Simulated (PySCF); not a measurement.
Gas-phase reaction: B3O3H3 + 3 O = (HBO2)3

Method: PySCF energies plus ideal-gas RRHO corrections (1 bar). The comparison is the NASA 1993 polynomial table, which mixes measured and estimated data. After a fit of one offset per element over all species, the range-separated, M06-2X, PBE0/def2-QZVP and CCSD(T)/def2-TZVPP enthalpies, where run, lie to one side of the table for B3O3H3 (+31 kJ/mol): a fault of the table's entry, another state or a shared error of the levels is possible; this was not checked at source. S°(298 K) at PBE0/def2-TZVP differs from the NASA 1993 table for (HBO2)3 (+10 J/mol/K); whether the harmonic model or the table's entry is off was not settled. † marks an energy on the PBE0/def2-TZVP geometry and frequencies. Open shells (unrestricted): O (multiplicity 3, electronic degeneracy 9); the rest are closed-shell singlets. Spin-orbit splitting is ignored; it lowers the true energy and changes the entropy of O. B3LYP is the form with VWN-RPA correlation. The harmonic model lacks anharmonicity and excited electronic states, which grow with temperature; levels with a mode under 35 cm⁻¹ are left out. Internal rotation in (HBO2)3 is treated as a harmonic vibration of one conformer, which makes the entropy rough. The table's entry may be an old estimate for B3O3H3, (HBO2)3 (not checked at source).

log10 K (1 bar standard state):

```json
[
 {"T (K)": "800", "table": "95.3", "B3LYP/def2-TZVP†": "93.8", "HF/def2-TZVP†": "54.0", "M06-2X/def2-TZVP†": "98.4"},
 {"T (K)": "1400", "table": "44.9", "B3LYP/def2-TZVP†": "44.2", "HF/def2-TZVP†": "21.5", "M06-2X/def2-TZVP†": "46.9"},
 {"T (K)": "1600", "table": "36.6", "B3LYP/def2-TZVP†": "36.0", "HF/def2-TZVP†": "16.1", "M06-2X/def2-TZVP†": "38.3"},
 {"T (K)": "2000", "table": "24.9", "B3LYP/def2-TZVP†": "24.4", "HF/def2-TZVP†": "8.5", "M06-2X/def2-TZVP†": "26.3"},
 {"T (K)": "2500", "table": "15.5", "B3LYP/def2-TZVP†": "15.2", "HF/def2-TZVP†": "2.5", "M06-2X/def2-TZVP†": "16.7"}
]
```
Ten kJ in ΔG° is worth 0.65 decades in K at 800 K and 0.21 at 2500 K.
